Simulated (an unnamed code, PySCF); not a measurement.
Reaction (SMILES): FC1=CCOC1 [3-fluoro-2,5-dihydrofuran] → CC1=C(F)OC1
Each molecule is optimised on its own at B3LYP-D3(BJ)/def2-TZVP (unnamed code), one conformer each, not searched for the lowest.

Property: isomerisation energy (enthalpy at 298 K, with B3LYP-D3(BJ) rigid-rotor harmonic-oscillator terms from PySCF), in eV. Correlated levels leave the core frozen unless marked. No spin-orbit coupling. Non-relativistic. Basis-set limits of correlation are two-point, X^-3; Hartree-Fock from the larger set. [CCSD(T)-MP2]/basis is that difference in the basis named.

RI-MP2/CBS(cc-pVTZ,cc-pVQZ)+[CCSD(T)-MP2]/cc-pVTZ (unnamed code) gives 0.62 eV.

Question: Another calculation gave 0.62 eV. Which level was it?
A) HF/def2-TZVPD (PySCF)
B) revPBE/def2-TZVPD (unnamed code)
C) wB97X-V/def2-TZVPD (unnamed code)

Answer: C, wB97X-V/def2-TZVPD (unnamed code). The others give 0.42 (revPBE), 0.80 (HF) eV.
